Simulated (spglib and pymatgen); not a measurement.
Space group Im-3m (No. 229); a = b = c = 8.9072 Å, α = β = γ = 90.00°

```tsv
atom	site	symmetry	x	y	z
Y	12e	4m.m	0.0000	0.0000	0.2900
Ga	8c	.-3m	0.2500	0.2500	0.2500
Ni	24h	m.m2	0.0000	0.3361	0.3361
```

**Question.** Expand the sites to the full conventional cell.

**Answer.** 44 atoms, in fractional coordinates:

```json
[
 {"atom": "Y", "x": "0.0000", "y": "0.0000", "z": "0.2900"},
 {"atom": "Y", "x": "0.0000", "y": "0.0000", "z": "0.7100"},
 {"atom": "Y", "x": "0.0000", "y": "0.2900", "z": "0.0000"},
 {"atom": "Y", "x": "0.0000", "y": "0.7100", "z": "0.0000"},
 {"atom": "Y", "x": "0.2100", "y": "0.5000", "z": "0.5000"},
 {"atom": "Y", "x": "0.2900", "y": "0.0000", "z": "0.0000"},
 {"atom": "Y", "x": "0.5000", "y": "0.2100", "z": "0.5000"},
 {"atom": "Y", "x": "0.5000", "y": "0.5000", "z": "0.2100"},
 {"atom": "Y", "x": "0.5000", "y": "0.5000", "z": "0.7900"},
 {"atom": "Y", "x": "0.5000", "y": "0.7900", "z": "0.5000"},
 {"atom": "Y", "x": "0.7100", "y": "0.0000", "z": "0.0000"},
 {"atom": "Y", "x": "0.7900", "y": "0.5000", "z": "0.5000"},
 {"atom": "Ga", "x": "0.2500", "y": "0.2500", "z": "0.2500"},
 {"atom": "Ga", "x": "0.2500", "y": "0.2500", "z": "0.7500"},
 {"atom": "Ga", "x": "0.2500", "y": "0.7500", "z": "0.2500"},
 {"atom": "Ga", "x": "0.2500", "y": "0.7500", "z": "0.7500"},
 {"atom": "Ga", "x": "0.7500", "y": "0.2500", "z": "0.2500"},
 {"atom": "Ga", "x": "0.7500", "y": "0.2500", "z": "0.7500"},
 {"atom": "Ga", "x": "0.7500", "y": "0.7500", "z": "0.2500"},
 {"atom": "Ga", "x": "0.7500", "y": "0.7500", "z": "0.7500"},
 {"atom": "Ni", "x": "0.0000", "y": "0.3361", "z": "0.3361"},
 {"atom": "Ni", "x": "0.0000", "y": "0.3361", "z": "0.6639"},
 {"atom": "Ni", "x": "0.0000", "y": "0.6639", "z": "0.3361"},
 {"atom": "Ni", "x": "0.0000", "y": "0.6639", "z": "0.6639"},
 {"atom": "Ni", "x": "0.1639", "y": "0.1639", "z": "0.5000"},
 {"atom": "Ni", "x": "0.1639", "y": "0.5000", "z": "0.1639"},
 {"atom": "Ni", "x": "0.1639", "y": "0.5000", "z": "0.8361"},
 {"atom": "Ni", "x": "0.1639", "y": "0.8361", "z": "0.5000"},
 {"atom": "Ni", "x": "0.3361", "y": "0.0000", "z": "0.3361"},
 {"atom": "Ni", "x": "0.3361", "y": "0.0000", "z": "0.6639"},
 {"atom": "Ni", "x": "0.3361", "y": "0.3361", "z": "0.0000"},
 {"atom": "Ni", "x": "0.3361", "y": "0.6639", "z": "0.0000"},
 {"atom": "Ni", "x": "0.5000", "y": "0.1639", "z": "0.1639"},
 {"atom": "Ni", "x": "0.5000", "y": "0.1639", "z": "0.8361"},
 {"atom": "Ni", "x": "0.5000", "y": "0.8361", "z": "0.1639"},
 {"atom": "Ni", "x": "0.5000", "y": "0.8361", "z": "0.8361"},
 {"atom": "Ni", "x": "0.6639", "y": "0.0000", "z": "0.3361"},
 {"atom": "Ni", "x": "0.6639", "y": "0.0000", "z": "0.6639"},
 {"atom": "Ni", "x": "0.6639", "y": "0.3361", "z": "0.0000"},
 {"atom": "Ni", "x": "0.6639", "y": "0.6639", "z": "0.0000"},
 {"atom": "Ni", "x": "0.8361", "y": "0.1639", "z": "0.5000"},
 {"atom": "Ni", "x": "0.8361", "y": "0.5000", "z": "0.1639"},
 {"atom": "Ni", "x": "0.8361", "y": "0.5000", "z": "0.8361"},
 {"atom": "Ni", "x": "0.8361", "y": "0.8361", "z": "0.5000"}
]
```

The structure is the DFT-relaxed one (GGA, GGA+U or r2SCAN) of Materials Project entry mp-1191954. (spglib and pymatgen; tolerance 0.01 Å.)
